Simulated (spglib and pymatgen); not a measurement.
# Er$_{12}$(ReC$_{3}$)$_{5}$ structure problem

Space group P-62m (No. 189); a = b = 10.6716 Å, c = 5.0340 Å, α = β = 90.00°, γ = 120.00°

```tsv
atom	site	symmetry	x	y	z
Er	6j	m..	0.1852	0.4553	0.0000
Er	3g	m2m	0.4261	0.4261	0.5000
Er	3g	m2m	0.7948	0.7948	0.5000
Re	3f	m2m	0.1520	0.1520	0.0000
Re	2d	-6..	0.3333	0.6667	0.5000
C	6k	m..	0.1899	0.4663	0.5000
C	3f	m2m	0.0000	0.6661	0.0000
C	3f	m2m	0.0000	0.5387	0.0000
C	3f	m2m	0.0000	0.2166	0.0000
```

Primitive lattice vectors (Å):
```
10.6716   0.0000   0.0000
-5.3358   9.2419   0.0000
 0.0000   0.0000   5.0340
```

Problem. Give the reciprocal lattice vectors (with 2π) and the volume of the Brillouin zone.

Solution. rows in 1/Å:
```
0.5888  0.3399  0.0000
0.0000  0.6799  0.0000
0.0000  0.0000  1.2482
```

Zone volume 0.4996 Å⁻³.

Problem. Reduce the Γ-centred 6×6×10 Monkhorst–Pack mesh by symmetry and time reversal: how many points are left?

Solution. 42 of 360.

Coordinates from mp-1203313 of the Materials Project (computed, not measured). (spglib and pymatgen; tolerance 0.01 Å.)
